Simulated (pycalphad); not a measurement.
Effect of Al content in Ta-Al

CALPHAD calculation (pycalphad, COST 507 light-alloy database (1999)), 1 atm. No gas phase is included, though pure Al would boil below 2661 °C. These are 1990s assessments: newer ones move some temperatures and phases. Phase fractions are per mole of atoms. Kinetics are ignored, which matters at the lower temperatures.

Q: One of these alloys has its liquidus at 2492 °C, its solidus at 1997 °C, and holds SIGMA 0.89, bcc 0.11 at 452 °C. Which?
A) Ta-76.41Al (wt.%)
B) Ta-4.474Al (wt.%)
C) Ta-3.153Al (wt.%)
D) Ta-27.42Al (wt.%)

A: B, Ta-4.474Al (wt.%). The others: Ta-3.153Al (wt.%), liquidus 2661, solidus 1997; Ta-27.42Al (wt.%), liquidus 1623, solidus 1553; Ta-76.41Al (wt.%), liquidus 1404, solidus 661

Database names, with the compositions (at.%) that they take in these runs: SIGMA: Ta 72 Al 27.
